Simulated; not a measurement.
C₄H₁₃Al₂N, singlet, geometry from GFN2-xTB (such geometries of metal compounds can be far from the true shape); SC-NEVPT2/STO-3G, CASSCF(4,6).

The input:
Input for the program:
```yaml
crystal:
  periodic: [false, false, false]
  atoms:
    - {symbol: Al, position_ang: [1.68136338, -0.04778414, 0.39824173]}
    - {symbol: C, position_ang: [2.81144751, -0.90045124, 1.80884913]}
    - {symbol: C, position_ang: [2.37514820, 1.22360000, -0.96896392]}
    - {symbol: N, position_ang: [-0.07650406, -0.47971353, 0.37462503]}
    - {symbol: Al, position_ang: [-1.69675153, -0.05749998, -0.31286872]}
    - {symbol: C, position_ang: [-1.90544697, 1.63788301, -1.33859151]}
    - {symbol: C, position_ang: [-3.18552110, -1.34931050, 0.01904209]}
    - {symbol: H, position_ang: [2.75328359, -1.99375277, 1.78995940]}
    - {symbol: H, position_ang: [2.51748907, -0.59714677, 2.81916308]}
    - {symbol: H, position_ang: [3.86666375, -0.63700425, 1.69406697]}
    - {symbol: H, position_ang: [3.30475901, 1.71562461, -0.66840289]}
    - {symbol: H, position_ang: [1.63909110, 2.00686808, -1.17488613]}
    - {symbol: H, position_ang: [2.57554073, 0.73136445, -1.92585468]}
    - {symbol: H, position_ang: [-0.20568563, -1.28495334, 0.99396302]}
    - {symbol: H, position_ang: [-2.91304553, 1.77236179, -1.74258558]}
    - {symbol: H, position_ang: [-1.68720454, 2.51389836, -0.71935401]}
    - {symbol: H, position_ang: [-1.21019508, 1.68173246, -2.18260918]}
    - {symbol: H, position_ang: [-2.98738451, -2.33315435, -0.41898007]}
    - {symbol: H, position_ang: [-3.36098941, -1.52090413, 1.08622627]}
    - {symbol: H, position_ang: [-4.13051419, -0.99857321, -0.40494526]}
basis:
  gaussian:
    orbitals: STO-3G
magnetization: {spin_polarized: false}
correlation: {method: sc_nevpt2, electrons: all, active_space: {window: {electrons: 4, orbitals: 6}}}
```

Question: Write the output that the program gives for this input, abridged.

Answer: 
```
Functional definition: HF
711 factors; integrals over basis functions are off by at most 7.4e-5 eV
mean field evaluation 1: about -18748.9036 eV, gradient 2.8e1 eV
mean field evaluation 2: about -18749.0769 eV, gradient 2.8e1 eV
mean field evaluation 4: about -18751.9543 eV, gradient 2.6e0 eV
mean field evaluation 8: about -18751.9825 eV, gradient 2.2e-5 eV
mean field -18751.98249342 eV, -689.1226460829 hartree, gradient 1.4e-6 eV, S^2 0.000000; 0 other end points of the search recorded, 0 dependent functions left out
reference -18751.98249342 eV, -689.1226460829 hartree; 35, 35 occupied and 21, 21 virtual orbitals, 711 factors
state -18752.94003665 eV, -689.1578351477 hartree
state -18752.94003665 eV, -689.1578351477 hartree; corrected -18761.08033755 eV, -689.4569856880 hartree
state -18752.72290282 eV, -689.1498556264 hartree
state -18752.72290282 eV, -689.1498556264 hartree; corrected -18761.05236172 eV, -689.4559575951 hartree
state -18752.94003665 eV, -689.1578351477 hartree; corrected -18761.08033755 eV, -689.4569856880 hartree
Total energy: -18761.08033755 eV, -689.4569856880 hartree
```
